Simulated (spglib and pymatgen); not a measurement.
**MgZn2H12(BrO)6: one structure**

Space group Immm (No. 71); a = 8.292 Å, b = 10.370 Å, c = 10.603 Å, α = 90.00°, β = 90.00°, γ = 90.00°

```tsv
atom	site	symmetry	x	y	z
Mg	2a	mmm	0.0000	0.0000	0.0000
Zn	4j	mm2	0.0000	0.5000	0.1576
H	16o	1	0.2368	0.1756	0.0736
H	8l	m..	0.0000	0.0765	0.2504
Br	4f	2mm	0.2233	0.5000	0.0000
Br	8l	m..	0.0000	0.3085	0.2875
O	8n	..m	0.1759	0.1466	0.0000
O	4i	mm2	0.0000	0.0000	0.1961
```

Problem. Which reflections appear in the electron diffraction pattern down [211]?

Solution. one of each Friedel pair, out to 0.65 1/Å (kinematic intensities, thin crystal, no double diffraction; above 0.5 % of the strongest):

```tsv
hkl	g (1/Å)	d (Å)	I (%)
0 1 -1	0.135	7.414	7.9
0 2 -2	0.270	3.707	100
2 -2 -2	0.362	2.763	0.7
2 -1 -3	0.384	2.603	21
2 -3 -1	0.388	2.575	25
0 3 -3	0.405	2.471	1.1
2 0 -4	0.448	2.233	0.8
2 -4 0	0.455	2.198	17
2 1 -5	0.538	1.857	42
0 4 -4	0.540	1.853	0.7
2 -5 1	0.547	1.827	16
2 2 -6	0.645	1.551	1.0
2 -6 2	0.655	1.528	64
```

Structure: Materials Project mp-697121, relaxed with DFT. By spglib and pymatgen, symprec 0.01 Å.
